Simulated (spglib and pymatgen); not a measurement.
```
CELL_PARAMETERS angstrom
      8.60952     0.00000     0.00000
      0.00000     1.97550     6.32917
      0.00000    -1.97550     6.32917
ATOMIC_POSITIONS crystal
  Ce 0.76076 0.68764 0.68764
  Ce 0.23924 0.68764 0.68764
  Ce 0.50000 0.01105 0.01105
  Ce 0.00000 0.99752 0.99752
  Se 0.33232 0.36377 0.36377
  Se 0.66768 0.36377 0.36377
  Se 0.00000 0.30675 0.30675
  O  0.00000 0.58768 0.58768
  O  0.24680 0.08960 0.08960
  O  0.75320 0.08960 0.08960
  O  0.50000 0.61709 0.61709
```

Give the reciprocal lattice vectors (with 2π) and the volume of the Brillouin zone.

rows in 1/Å:
```
 0.7298   0.0000   0.0000
 0.0000   1.5903   0.4964
 0.0000  -1.5903   0.4964
```

Zone volume 1.152 Å⁻³.

Reduce the Γ-centred 3×6×6 Monkhorst–Pack mesh by symmetry and time reversal: how many points are left?

26 of 108.

The structure is the DFT-relaxed one (GGA, GGA+U or r2SCAN) of Materials Project entry mp-552177. Analysis: spglib and pymatgen, 0.01 Å.
